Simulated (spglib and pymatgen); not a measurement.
Film: KSb(PO4)2, R-3, hexagonal axes (No. 148), a = b = 4.8540 Å, c = 25.8466 Å, α = β = 90.00°, γ = 120.00°.

Substrate: Al2O3, R-3c, hexagonal axes (No. 167), a = b = 4.8050 Å, c = 13.1162 Å, α = β = 90.00°, γ = 120.00°; face (110).

### Question
How well do low-index faces of KSb(PO4)2 match Al2O3 (110)? Give a small common cell within about 3 % in length and 1 % in angle.

### Answer
This is not unique; one that fits is lattice matching after Zur and McGill, cells up to 250 Å², about 3 % in length and 1 % in angle, strain as put on the film; geometry alone, chemistry at the interface ignored.

```
film face  film meshes  substrate meshes  area (Å²)  side 1 (Å)  side 2 (Å)  angle (°)  strain 1 (%)  strain 2 (%)
---------  -----------  ----------------  ---------  ----------  ----------  ---------  ------------  ------------
(001)             none                 –          –           –           –          –             –             –
(100)             none                 –          –           –           –          –             –             –
(110)                1                 2       72.8        8.32        9.17       72.4          -1.0          +1.3
(012)             none                 –          –           –           –          –             –             –
```

Al2O3: Coordinates from mp-1143 of the Materials Project (computed, not measured).

Structure: Materials Project mp-554155, relaxed with DFT. By spglib and pymatgen, symprec 0.01 Å.
